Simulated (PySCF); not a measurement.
Gas-phase reaction: SbF₃ + 2 HF ⇌ SbF₅ + 2 H

Energies from PySCF, thermal terms from the rigid-rotor harmonic-oscillator model, ideal gas at 1 bar. † marks an energy on the PBE0/def2-TZVP geometry and frequencies; other levels use their own. CCSD(T) freezes the core. Open shells (unrestricted): H (multiplicity 2); the rest are closed-shell singlets. Sb: scalar-relativistic def2 core potential, no spin-orbit coupling. CCSD(T) isn't extrapolated to the basis-set limit; its ΔH°(298 K) is 542.0 kJ in def2-SVP and 553.2 kJ in def2-TZVPP. The harmonic model lacks anharmonicity and excited electronic states, which grow with temperature; levels with a mode under 35 cm⁻¹ are left out. Soft modes under 120 cm⁻¹ make the harmonic entropy rough for SbF₅.

ΔH° and ΔS° at 298 K: BLYP/def2-TZVP† 571 kJ, -75 J/K; CCSD(T)/def2-TZVPP† 553 kJ, -75 J/K; PBE/def2-SVP 512 kJ, -69 J/K; PBE0/def2-QZVP† 539 kJ, -75 J/K.

Task: With the heat capacities included, give log10 K (1 bar) at 500, 600, 800, 1200, 1800 K from BLYP/def2-TZVP†, CCSD(T)/def2-TZVPP†, PBE/def2-SVP, PBE0/def2-QZVP†.

Result: 
| T (K) | BLYP/def2-TZVP† | CCSD(T)/def2-TZVPP† | PBE/def2-SVP | PBE0/def2-QZVP† |
|---|---|---|---|---|
| 500 | -63.4 | -61.6 | -56.9 | -60.1 |
| 600 | -53.4 | -51.8 | -47.9 | -50.6 |
| 800 | -40.7 | -39.6 | -36.5 | -38.7 |
| 1200 | -27.9 | -27.1 | -25.0 | -26.5 |
| 1800 | -19.2 | -18.6 | -17.1 | -18.2 |
